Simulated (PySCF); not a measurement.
Gas-phase reaction: 4 SnHCl + SnH₄ = 4 SnH₂ + SnCl₄

Method: PySCF energies plus ideal-gas RRHO corrections (1 bar). † marks an energy on the PBE0/def2-TZVP geometry and frequencies. MP2 freezes the core. All species are closed-shell singlets. Sn: scalar-relativistic def2 core potential, no spin-orbit coupling. SnHCl, SnH₂: computed as isolated molecules; such fragments, hydroxides, amides, oligomers or adducts are transient or little studied in the gas. MP2 isn't extrapolated to the basis-set limit; its ΔH°(298 K) is 186.0 kJ in def2-SVP and 224.7 kJ in def2-TZVPP. The harmonic model lacks anharmonicity and excited electronic states, which grow with temperature; levels with a mode under 35 cm⁻¹ are left out. Soft modes under 120 cm⁻¹ make the harmonic entropy rough for SnCl₄.

ΔH° and ΔS° at 298 K: HF/def2-TZVP† 208 kJ, -38 J/K; M06-2X/def2-TZVP† 220 kJ, -38 J/K; MP2/def2-SVP† 186 kJ, -38 J/K.

**Question.** With the heat capacities included, give log10 K (1 bar) at 500, 800, 1200, 1600, 2500 K from HF/def2-TZVP†, M06-2X/def2-TZVP†, MP2/def2-SVP†.

**Answer.** 
```json
[
 {"T (K)": "500", "HF/def2-TZVP†": "-23.7", "M06-2X/def2-TZVP†": "-24.9", "MP2/def2-SVP†": "-21.3"},
 {"T (K)": "800", "HF/def2-TZVP†": "-15.4", "M06-2X/def2-TZVP†": "-16.2", "MP2/def2-SVP†": "-13.9"},
 {"T (K)": "1200", "HF/def2-TZVP†": "-10.8", "M06-2X/def2-TZVP†": "-11.3", "MP2/def2-SVP†": "-9.8"},
 {"T (K)": "1600", "HF/def2-TZVP†": "-8.4", "M06-2X/def2-TZVP†": "-8.8", "MP2/def2-SVP†": "-7.7"},
 {"T (K)": "2500", "HF/def2-TZVP†": "-5.9", "M06-2X/def2-TZVP†": "-6.1", "MP2/def2-SVP†": "-5.4"}
]
```
